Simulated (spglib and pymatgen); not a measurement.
Total pair distribution g(r) of the ideal crystal, all pairs weighted alike, broadened by a Gaussian of σ = 0.08 Å:

(r (Å), g(r)): (2.0, 0.00); (2.1, 0.01); (2.2, 0.28); (2.3, 1.93); (2.4, 2.76); (2.5, 0.85); (2.6, 0.51); (2.7, 1.94); (2.8, 2.13); (2.9, 2.04); (3.0, 1.39); (3.1, 0.23); (3.2, 0.01); (3.3, 0.14); (3.4, 0.93); (3.5, 1.49); (3.6, 1.51); (3.7, 1.59); (3.8, 0.65); (3.9, 0.10); (4.0, 0.38); (4.1, 2.16); (4.2, 2.77); (4.3, 0.81); (4.4, 0.06); (4.5, 0.09); (4.6, 0.45); (4.7, 1.24); (4.8, 1.93); (4.9, 1.50); (5.0, 1.34); (5.1, 0.43); (5.2, 0.03); (5.3, 0.05); (5.4, 0.41); (5.5, 1.38); (5.6, 1.77); (5.7, 0.97); (5.8, 1.38); (5.9, 2.32); (6.0, 0.93)

**Question.** To which candidate does the pair distribution belong?
(A) PrZnSbO, P4/nmm, origin choice 1 (No. 129), a = b = 4.2095 Å, c = 9.6690 Å, α = β = γ = 90.00°
(B) CeZnPO, R-3m, hexagonal axes (No. 166), a = b = 3.9860 Å, c = 30.9962 Å, α = β = 90.00°, γ = 120.00°
(C) CeZnSbO, P4/nmm, origin choice 1 (No. 129), a = b = 4.1577 Å, c = 9.6032 Å, α = β = γ = 90.00°

**Answer.** C, CeZnSbO, P4/nmm, origin choice 1 (No. 129), a = b = 4.1577 Å, c = 9.6032 Å, α = β = γ = 90.00°

Other candidates: PrZnSbO, DFT-relaxed, Materials Project mp-975646; CeZnPO, DFT-relaxed, Materials Project mp-13207.

Coordinates from mp-22620 of the Materials Project (computed, not measured). Worked out with spglib and pymatgen to 0.01 Å.
